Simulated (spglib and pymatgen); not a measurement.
# GdInIr in P-62m

```cif
data_Gd3In3Ir3
_chemical_formula_sum 'Gd3 In3 Ir3'
_space_group_name_H-M_alt 'P-62m'
_space_group_IT_number 189
_space_group_name_Hall 'P -6 -2'
_cell_length_a 7.48457
_cell_length_b 7.48457
_cell_length_c 4.01036
_cell_angle_alpha 90.000
_cell_angle_beta 90.000
_cell_angle_gamma 120.000
loop_
_atom_site_label
_atom_site_type_symbol
_atom_site_symmetry_multiplicity
_atom_site_Wyckoff_symbol
_atom_site_fract_x
_atom_site_fract_y
_atom_site_fract_z
_atom_site_occupancy
Gd1 Gd 3 f 0.00000 0.59212 0.00000 1
In1 In 3 g 0.74649 0.74649 0.50000 1
Ir1 Ir 1 a 0.00000 0.00000 0.00000 1
Ir2 Ir 2 d 0.33333 0.66667 0.50000 1
```

Task: How many optical modes are there at Γ, of which symmetry, and which show in IR and Raman spectra?

Result: Point group -6m2, 9 atoms in the primitive cell, 27 modes. Γ = 2A1' + 2A2' + 7E' + A1'' + 4A2'' + 2E''. Acoustic: E' + A2''. IR active: 6E' + 3A2''. Raman active: 2A1' + 6E' + 2E''. Silent: 2A2' + A1''. (Labels as in phonopy's character tables, standard setting.)

Task: Can this crystal be polar, piezoelectric or chiral, and how many independent tensor components has it?

Result: 
| Quantity | Value |
|---|---|
| Point group | -6m2 |
| Centre of inversion | no |
| Chiral (Sohncke) group | no |
| Spontaneous polarisation | forbidden |
| Dielectric tensor | 2 independent; non-zero ε11, ε22, ε33 |
| Piezoelectric tensor | 1 independent; non-zero d11, d12, d26 |
| Elastic tensor | 5 independent; non-zero C11, C12, C13, C22, C23, C33, C44, C55, C66 |

(Cartesian frame: a along x, b in the xy plane; Voigt indices.)

The structure is the DFT-relaxed one (GGA, GGA+U or r2SCAN) of Materials Project entry mp-19745. (spglib and pymatgen; tolerance 0.01 Å.)
